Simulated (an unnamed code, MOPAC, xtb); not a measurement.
The molecule AlF+, multiplicity 2 (lowest of 2S+1 = 2, 4 at CCSD(T)/def2-TZVPP on PBE0 minima; our sources give no spin for the ground state, which may be another).

The constants come from a fifth-degree fit in 1/R (seven points, main isotopes). In def2 and cc sets the state is the lowest found near the PBE0 minimum, followed along R.

Run with the unnamed code (Gaussian orbitals); MOPAC for PM3, PM6 (differences of heats of formation); xtb for the GFN methods.  The GFN methods have no spin term and hold the electronic entropy of 300 K.

```csv
level,r_e (Å),ω_e (cm⁻¹),ω_e x_e (cm⁻¹),B_e (cm⁻¹)
PM3,1.600,1035,3.5,0.591
PM6,1.568,1057,3.3,0.615
GFN1-xTB,1.613,732,6.8,0.581
GFN2-xTB,1.614,854,6.9,0.581
SVWN5/def2-TZVPP,1.603,919,5.2,0.589
PBE/def2-TZVPP,1.622,884,5.2,0.575
r2SCAN/def2-TZVPP,1.604,935,5.0,0.588
B97M-V/def2-TZVPP,1.600,930,5.5,0.591
B3LYP/def2-TZVPP,1.608,919,5.3,0.585
PBE0/def2-TZVPP,1.601,937,5.1,0.590
BHLYP/def2-TZVPP,1.589,970,5.1,0.599
CAM-B3LYP/def2-TZVPP,1.600,941,5.1,0.591
wB97X-V/def2-TZVPP,1.604,940,4.8,0.587
wB97M-V/def2-TZVPP,1.607,925,5.1,0.585
B2PLYP/def2-TZVPP,1.606,931,4.9,0.586
CCSD/aug-cc-pV(T+d)Z,1.600,959,4.8,0.591
CCSD/def2-TZVPP,1.598,962,4.7,0.592
CCSD/aug-cc-pV(Q+d)Z,1.596,971,4.7,0.594
CCSD/def2-QZVPP,1.597,970,4.7,0.593
CCSD(T)/aug-cc-pV(T+d)Z,1.605,943,4.9,0.587
CCSD(T)/def2-TZVPP,1.603,948,4.8,0.588
CCSD(T)/aug-cc-pV(Q+d)Z,1.601,955,4.8,0.590
CCSD(T)/def2-QZVPP,1.602,955,4.7,0.589
"CCSD(T)/CBS(aug-cc-pV(T+d)Z, aug-cc-pV(Q+d)Z)",1.600,958,4.8,0.591
"CCSD(T)/CBS(def2-TZVPP, def2-QZVPP)",1.601,956,4.7,0.590
```

Frozen-core correlation. CBS(a, b) extrapolates the correlation energy as X⁻³ and adds the Hartree–Fock energy of set b. The state that PM3, PM6 reach isn't checked.

The unnamed code is an electronic-structure program.
